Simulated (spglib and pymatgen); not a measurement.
## Li₄Sm₃Ge₄ structure problem

Space group Immm (No. 71); a = 4.401 Å, b = 6.787 Å, c = 14.609 Å, α = β = γ = 90.00°

```tsv
atom	site	symmetry	x	y	z
Li	8l	m..	0.0000	0.3100	0.3288
Sm	2a	mmm	0.0000	0.0000	0.0000
Sm	4j	mm2	0.0000	0.5000	0.1303
Ge	4h	m2m	0.0000	0.1874	0.5000
Ge	4i	mm2	0.0000	0.0000	0.2133
```

### Question
Which reflections appear in the electron diffraction pattern down [210]?

### Answer
one of each Friedel pair, out to 0.74 1/Å (kinematic intensities, thin crystal, no double diffraction; above 0.5 % of the strongest):

```json
[
 {"hkl": "002", "g (1/Å)": "0.137", "d (Å)": "7.305", "I (%)": "8.1"},
 {"hkl": "004", "g (1/Å)": "0.274", "d (Å)": "3.652", "I (%)": "4.6"},
 {"hkl": "1 -2 1", "g (1/Å)": "0.378", "d (Å)": "2.643", "I (%)": "100"},
 {"hkl": "1 -2 -1", "g (1/Å)": "0.378", "d (Å)": "2.643", "I (%)": "100"},
 {"hkl": "006", "g (1/Å)": "0.411", "d (Å)": "2.435", "I (%)": "51"},
 {"hkl": "1 -2 3", "g (1/Å)": "0.425", "d (Å)": "2.353", "I (%)": "3.9"},
 {"hkl": "1 -2 -3", "g (1/Å)": "0.425", "d (Å)": "2.353", "I (%)": "3.9"},
 {"hkl": "1 -2 5", "g (1/Å)": "0.506", "d (Å)": "1.978", "I (%)": "16"},
 {"hkl": "1 -2 -5", "g (1/Å)": "0.506", "d (Å)": "1.978", "I (%)": "16"},
 {"hkl": "008", "g (1/Å)": "0.548", "d (Å)": "1.826", "I (%)": "51"},
 {"hkl": "1 -2 7", "g (1/Å)": "0.607", "d (Å)": "1.648", "I (%)": "21"},
 {"hkl": "1 -2 -7", "g (1/Å)": "0.607", "d (Å)": "1.648", "I (%)": "21"},
 {"hkl": "0 0 10", "g (1/Å)": "0.685", "d (Å)": "1.461", "I (%)": "12"},
 {"hkl": "1 -2 9", "g (1/Å)": "0.720", "d (Å)": "1.389", "I (%)": "29"},
 {"hkl": "1 -2 -9", "g (1/Å)": "0.720", "d (Å)": "1.389", "I (%)": "29"},
 {"hkl": "2 -4 0", "g (1/Å)": "0.744", "d (Å)": "1.344", "I (%)": "38"}
]
```

Structure: Materials Project mp-1103229, relaxed with DFT. By spglib and pymatgen, symprec 0.01 Å.
